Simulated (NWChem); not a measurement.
Molecule: C₃H₄BrF; SMILES C(=C(/C)Br)/F

```xyz
9

C     -1.6971    -0.8798     0.0000
C     -0.2452    -0.5327     0.0000
Br     0.2008     1.3214     0.0000
C      0.7740    -1.4129     0.0000
F      0.5458    -2.7399     0.0000
H     -2.2072    -0.4637     0.8933
H     -1.8175    -1.9802     0.0000
H     -2.2072    -0.4637    -0.8933
H      1.8422    -1.1467     0.0000
```
Atoms are numbered in this order, from 1.

Computed with NWChem. Pople sets run with spherical d functions. The geometry was optimised at PBE-D3(BJ)/def2-SVP. Vzz is the largest principal value of the second derivative of the potential at the nucleus (NWChem prints the opposite sign); η is the asymmetry. Non-relativistic.

| level | Vzz Br3 (a.u.) | η Br3 | relative time |
|---|---|---|---|
| CAM-B3LYP/def2-TZVP | 7.577 | 0.02 | 30 |
| CAM-B3LYP/6-31G* | 6.992 | 0.01 | 2 |
| PBE0/6-31G* | 6.939 | 0.01 | 1 |
| PBE0/def2-SVP | 7.227 | 0.03 | 1 |

The last column is a rough cost ratio, cheapest run = 1.
